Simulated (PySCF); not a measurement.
Gas-phase reaction: AlOF + 3 AlCl₂F ⇌ 2 AlF₂ + 3 Cl₂ + Al₂O

Computed with PySCF (xtb for GFN2) and rigid-rotor harmonic-oscillator thermochemistry at 1 bar. Table values come from the NASA 1993 polynomials. After a fit of one offset per element over all species, the range-separated, M06-2X, PBE0/def2-QZVP and CCSD(T)/def2-TZVPP enthalpies, where run, lie to one side of the table for AlOF (+153 kJ/mol), AlF₂ (+60 kJ/mol), Al₂O (-34 kJ/mol): a fault of the table's entry, another state or a shared error of the levels is possible; this was not checked at source. † marks an energy on the PBE0/def2-TZVP geometry and frequencies; other levels use their own. CCSD(T) freezes the core. 6-31G* has spherical d functions here. Open shells (unrestricted): AlF₂ (multiplicity 2); the rest are closed-shell singlets. GFN2 has no spin-polarisation term. B3LYP is the form with VWN-RPA correlation. CCSD(T) isn't extrapolated to the basis-set limit. The table's entry may be an old estimate for AlOF, AlCl₂F, AlF₂, Al₂O (not checked at source). Warning, large T1 diagnostic: Al₂O, AlOF (CCSD(T)/def2-SVP†, CCSD(T)/def2-TZVPP†).

```tsv
level	ΔH°(298 K), kJ
table	1419.7
B3LYP/6-31G*	1361.8
CCSD(T)/def2-SVP†	(withheld)
CCSD(T)/def2-TZVPP†	(withheld)
GFN2-xTB	1423.1
PBE/def2-TZVP†	(withheld)
PBE0/def2-QZVP†	1346.2
PBE0/def2-TZVP	(withheld)
LDA/def2-TZVP†	1347.5
ωB97M-V/def2-TZVP†	1388.5
```

Task: Complete the blanks.

Result: 
- CCSD(T)/def2-SVP†, ΔH°(298 K), kJ: 1443.8
- CCSD(T)/def2-TZVPP†, ΔH°(298 K), kJ: 1406.7
- PBE/def2-TZVP†, ΔH°(298 K), kJ: 1303.1
- PBE0/def2-TZVP, ΔH°(298 K), kJ: 1352.2
